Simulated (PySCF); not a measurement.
Computed shifts of a molecule C2H11FSi3, PBE/pcSseg-1 in PySCF, GIAO, gas phase, atoms alike by connectivity averaged where their shifts nearly agree, in ppm (number of nuclei): ¹⁹F: -312.7 (1). ¹³C: 85.1 (1), -10.9 (1). ²⁹Si: -36.6 (1), -71.0 (1), -73.3 (1). ¹H: 5.40 (1), 4.75 (1), 4.51 (1), 4.37 (3), 4.34 (3), 0.02 (2). References: ¹⁹F against CFCl3 (σ = 133.6 ppm); ¹³C against TMS (σ = 182.0 ppm); ²⁹Si against TMS (σ = 335.4 ppm); ¹H against TMS (σ = 31.49 ppm), references at their B3LYP-D3(BJ)/def2-TZVP geometries, non-relativistic. The structure is a stationary point at B3LYP-D3(BJ)/def2-SVP. One conformer was computed; it need not be the lowest.

Q: Identify the compound among the candidates.
(A) C[Si@@H](F)C([SiH3])[SiH3]
(B) C[SiH](C)[SiH2][SiH2]F
(C) C[SiH2][C@H]([SiH3])[SiH2]F
(D) F[C@@H]([SiH3])[SiH2]C[SiH3]

A: D, F[C@@H]([SiH3])[SiH2]C[SiH3]
